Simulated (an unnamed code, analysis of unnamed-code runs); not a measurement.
# Rb2ThF6 (P-62m): does an added electron stay on Th?

Aim: the energy barrier that a trapped electron meets when it moves from one Th atom to another one nearby in Rb2ThF6 (P-62m). The model is a cell of 81 host atoms.

Program: the unnamed code. Level of theory: plane-wave PAW DFT, PBEsol+U; relaxation of all atoms of a supercell at fixed charge in a uniform background; PAW set soft_1. Results are calculated unless marked as measured.

**1. Starting point**

The cell holds 81 atoms: 18 Rb, 9 Th and 54 F. Its edges and angles: a = 11.825 Å, b = 11.825 Å, c = 11.451 Å, α = 90.0°, β = 90.0°, γ = 120.0°. It derives from Rb2ThF6 (space group P-62m). Nearest the centre at fractional (0.333, 0.667, 0.500): F40 at 1.50 Å, F38 at 1.50 Å, F44 at 1.50 Å, Th62 at 1.91 Å, Th35 at 1.91 Å, F46 at 2.97 Å, F73 at 2.97 Å, F50 at 2.97 Å.

Hubbard terms: Th f 5.0 eV. They were chosen, not fitted, to curb self-interaction in the shells named, the trial site's among them. The two sites are Th62 and Th35. The cell's shortest repeat is 11.5 Å.

**2. The cell without the carrier**

The neutral cell is relaxed first, from small random displacements, so that bond lengths and moments with the carrier can be set beside those of a relaxed cell without it.

neutral.relax/input.yaml

```yaml
crystal:
  lattice:
    - [10.24036364, 5.91227676, 0.0]
    - [-10.24036369, 5.91227668, 0.0]
    - [0.0, 0.0, 11.45118871]
  atoms:
    - { symbol: Rb, position: [0.0, 0.666667, 0.166667] }
    - { symbol: Rb, position: [0.333333, 0.333333, 0.166667] }
    - { symbol: Rb, position: [0.666667, 0.0, 0.166667] }
    - { symbol: Rb, position: [0.0, 0.333333, 0.166667] }
    - { symbol: Rb, position: [0.333333, 0.0, 0.166667] }
    - { symbol: Rb, position: [0.666667, 0.666667, 0.166667] }
    - { symbol: Th, position: [0.0, 0.0, 0.0] }
    - { symbol: Th, position: [0.333333, 0.666667, 0.0] }
    - { symbol: Th, position: [0.666667, 0.333333, 0.0] }
    - { symbol: F, position: [0.073412, 0.146823, 0.166667] }
    - { symbol: F, position: [0.406745, 0.81349, 0.166667] }
    - { symbol: F, position: [0.740078, 0.480157, 0.166667] }
    - { symbol: F, position: [0.18651, 0.593255, 0.166667] }
    - { symbol: F, position: [0.519843, 0.259922, 0.166667] }
    - { symbol: F, position: [0.853177, 0.926588, 0.166667] }
    - { symbol: F, position: [0.073412, 0.926588, 0.166667] }
    - { symbol: F, position: [0.406745, 0.593255, 0.166667] }
    - { symbol: F, position: [0.740078, 0.259922, 0.166667] }
    - { symbol: F, position: [0.222133, 0.777867, 0.0] }
    - { symbol: F, position: [0.555466, 0.444534, 0.0] }
    - { symbol: F, position: [0.8888, 0.1112, 0.0] }
    - { symbol: F, position: [0.2224, 0.1112, 0.0] }
    - { symbol: F, position: [0.555734, 0.777867, 0.0] }
    - { symbol: F, position: [0.889067, 0.444534, 0.0] }
    - { symbol: F, position: [0.222133, 0.444266, 0.0] }
    - { symbol: F, position: [0.555466, 0.110933, 0.0] }
    - { symbol: F, position: [0.8888, 0.7776, 0.0] }
    - { symbol: Rb, position: [0.0, 0.666667, 0.5] }
    - { symbol: Rb, position: [0.333333, 0.333333, 0.5] }
    - { symbol: Rb, position: [0.666667, 0.0, 0.5] }
    - { symbol: Rb, position: [0.0, 0.333333, 0.5] }
    - { symbol: Rb, position: [0.333333, 0.0, 0.5] }
    - { symbol: Rb, position: [0.666667, 0.666667, 0.5] }
    - { symbol: Th, position: [0.0, 0.0, 0.333333] }
    - { symbol: Th, position: [0.333333, 0.666667, 0.333333] }
    - { symbol: Th, position: [0.666667, 0.333333, 0.333333] }
    - { symbol: F, position: [0.073412, 0.146823, 0.5] }
    - { symbol: F, position: [0.406745, 0.81349, 0.5] }
    - { symbol: F, position: [0.740078, 0.480157, 0.5] }
    - { symbol: F, position: [0.18651, 0.593255, 0.5] }
    - { symbol: F, position: [0.519843, 0.259922, 0.5] }
    - { symbol: F, position: [0.853177, 0.926588, 0.5] }
    - { symbol: F, position: [0.073412, 0.926588, 0.5] }
    - { symbol: F, position: [0.406745, 0.593255, 0.5] }
    - { symbol: F, position: [0.740078, 0.259922, 0.5] }
    - { symbol: F, position: [0.222133, 0.777867, 0.333333] }
    - { symbol: F, position: [0.555466, 0.444534, 0.333333] }
    - { symbol: F, position: [0.8888, 0.1112, 0.333333] }
    - { symbol: F, position: [0.2224, 0.1112, 0.333333] }
    - { symbol: F, position: [0.555734, 0.777867, 0.333333] }
    - { symbol: F, position: [0.889067, 0.444534, 0.333333] }
    - { symbol: F, position: [0.222133, 0.444266, 0.333333] }
    - { symbol: F, position: [0.555466, 0.110933, 0.333333] }
    - { symbol: F, position: [0.8888, 0.7776, 0.333333] }
    - { symbol: Rb, position: [0.0, 0.666667, 0.833333] }
    - { symbol: Rb, position: [0.333333, 0.333333, 0.833333] }
    - { symbol: Rb, position: [0.666667, 0.0, 0.833333] }
    - { symbol: Rb, position: [0.0, 0.333333, 0.833333] }
    - { symbol: Rb, position: [0.333333, 0.0, 0.833333] }
    - { symbol: Rb, position: [0.666667, 0.666667, 0.833333] }
    - { symbol: Th, position: [0.0, 0.0, 0.666667] }
    - { symbol: Th, position: [0.333333, 0.666667, 0.666667] }
    - { symbol: Th, position: [0.666667, 0.333333, 0.666667] }
    - { symbol: F, position: [0.073412, 0.146823, 0.833333] }
    - { symbol: F, position: [0.406745, 0.81349, 0.833333] }
    - { symbol: F, position: [0.740078, 0.480157, 0.833333] }
    - { symbol: F, position: [0.18651, 0.593255, 0.833333] }
    - { symbol: F, position: [0.519843, 0.259922, 0.833333] }
    - { symbol: F, position: [0.853177, 0.926588, 0.833333] }
    - { symbol: F, position: [0.073412, 0.926588, 0.833333] }
    - { symbol: F, position: [0.406745, 0.593255, 0.833333] }
    - { symbol: F, position: [0.740078, 0.259922, 0.833333] }
    - { symbol: F, position: [0.222133, 0.777867, 0.666667] }
    - { symbol: F, position: [0.555466, 0.444534, 0.666667] }
    - { symbol: F, position: [0.8888, 0.1112, 0.666667] }
    - { symbol: F, position: [0.2224, 0.1112, 0.666667] }
    - { symbol: F, position: [0.555734, 0.777867, 0.666667] }
    - { symbol: F, position: [0.889067, 0.444534, 0.666667] }
    - { symbol: F, position: [0.222133, 0.444266, 0.666667] }
    - { symbol: F, position: [0.555466, 0.110933, 0.666667] }
    - { symbol: F, position: [0.8888, 0.7776, 0.666667] }
basis:
  ecutwfc: 420
  xc_grid: 2
hamiltonian:
  xc: pbesol
  hubbard:
    sites: [{ species: Th, l: f, u_eff: 5.0 }]
    projectors: ortho-atomic
  pseudopotentials: { kind: paw, paw: { folder: soft_1 }, xc_functional: pbe }
kpoints:
  mp_grid: { grid: [1, 1, 1] }
scf:
  occupations: { method: fermi_dirac, width: 0.01 }
  max_iter: 120
  lower_state_search: "off"
output:
  forces: true
relax:
  f_tol: 0.02
  max_steps: 70
  random_displacement: { amplitude: 0.04, seed: 6890 }
checkpoint:
  write: "../neutral.relax.run"
  compress: false
  write_wavefunctions: true
  write_every: 100000
```

Launch:

```console
> dft run input.yaml --threads 4 --pin off --max-ram 17899MiB --backend cpu --events-out ev --progress --plain --runs-dir out
```

Numbers of over 12 decimals in the logs are rounded to 6 here.

Log:

```text
[... repeated set-up lines and file paths are left out, and long positions are rounded to six places ...]
Engine: dft, aarch64-unknown-linux-gnu
Pseudopotentials: kind: paw
Pseudopotential: Rb, paw, valence charge 9, recommended cutoff 420 eV (normal), soft_1/Rb.paw
Pseudopotential: Th, paw, valence charge 12, recommended cutoff 420 eV (normal), soft_1/Th.paw
Pseudopotential: F, paw, valence charge 7, recommended cutoff 420 eV (normal), soft_1/F.paw
Functional definition: PBEsol
  exchange = pbesol_x
  correlation = pbesol_c
Crystal: 81 atoms, lattice volume = 1386.598 Å³
Basis set: ecut = 420 eV, 27195 PW (Γ), exchange–correlation on 160×160×160 points (8 copies of the dense FFT grid, shifted against one another)
Bands: 405, of which v1, the nominal top of the filled ones, is band 324 counted from 1 (323 counted from 0)
Symmetry: 1 space group operations
k-points: 1
Non-local potential: Rb, projectors of the file, l = 0: 3, l = 1: 2, l = 2: 2
Non-local potential: Th, projectors of the file, l = 0: 3, l = 1: 2, l = 2: 2, l = 3: 3
Non-local potential: F, projectors of the file, l = 0: 2, l = 1: 2, l = 2: 1
PAW form: soft (Blöchl's): semilocal exchange-correlation on the pseudo side does not see the compensation charge
PAW frozen core: Rb, regenerated for the run's functional, and the local potential with it (the file was generated under x = pbe(κ = 0.804, μ = 0.219515), c = pbe(β = 0.066725))
PAW frozen core: Th, regenerated for the run's functional, and the local potential with it (the file was generated under x = pbe(κ = 0.804, μ = 0.219515), c = pbe(β = 0.066725))
[...]
[... 1 atom left out ...]
  atom  46  F     -0.00018291     0.00032356     0.00048489
  [... 5 atoms left out ...]
  atom  52  F     -0.00037106     0.00028547    -0.00025444
  [... 9 atoms left out ...]
  atom  62  Th    -0.00039742     0.00101524    -0.00068560
  [... 10 atoms left out ...]
  atom  73  F      0.00050890    -0.00007278     0.00028496
  [... 3 atoms left out ...]
  atom  77  F     -0.00041667     0.00050262     0.00021555
  [... 1 atom left out ...]
  atom  79  F      0.00046539     0.00015379    -0.00035332
  [... 2 atoms left out ...]
  max |Σ_I F_I| component: 2.37e-5 eV/Å
--- Band table (eV) ---
  k-point 0: bands = ["-32.7616", "-32.7615", "-32.7614", "-32.7182", [... 397 left out ...] "12.7308", "12.7309", "12.7309", "12.7310"]
Occupation matrices written to <dir>
--- Relaxed structure (4 steps of the walk, 3 accepted, 0 SCFs on fresh bases) ---
  F+E_penalty+E_count = -218812.86589248 eV   max|allowed force component| = 1.140e-3 eV/Å
  atoms:
    - { symbol: Rb, position: [0.000565, 0.667030, 0.166705] }
    - { symbol: Rb, position: [0.333855, 0.333639, 0.166699] }
[...]
- { symbol: Th, position: [0.333788, 0.666900, 0.333406] }
[...]
- { symbol: F, position: [0.407740, 0.814826, 0.500051] }
    [... 1 atom left out ...]
    - { symbol: F, position: [0.185881, 0.592989, 0.500066] }
[...]
- { symbol: F, position: [0.407681, 0.592934, 0.500111] }
    [... 1 atom left out ...]
    - { symbol: F, position: [0.221423, 0.779282, 0.333384] }
[...]
- { symbol: F, position: [0.221437, 0.442164, 0.333399] }
    [... 9 atoms left out ...]
    - { symbol: Th, position: [0.333767, 0.666945, 0.666745] }
    [... 10 atoms left out ...]
    - { symbol: F, position: [0.221425, 0.779350, 0.666712] }
    [... 3 atoms left out ...]
    - { symbol: F, position: [0.558507, 0.779282, 0.666720] }
    [... 1 atom left out ...]
    - { symbol: F, position: [0.221361, 0.442210, 0.666792] }
    [... 2 atoms left out ...]
[key lines of the parts left out:]
SCF converged after 7 iterations
Free energy (F): -218812.865892 eV
Fermi energy:    6.846203 eV
```

The job ended after 80 s (4 threads of Arm Neoverse V2, shared host; peak memory 1.9 GiB; 5.1 min of CPU time).

The largest displacement from an ideal site is 0.025 Å.

(Continued in part 2 of 2.)

[Logs are printed without paths, hosts, clocks, repeated set-up lines and the standing remarks that a program may print on its own settings, such as how far it seeks lower states.]

[Hosts, paths, dates, database ids (printed as entryN), source tags and the programs' standing remarks are cut or masked in the printed files.]
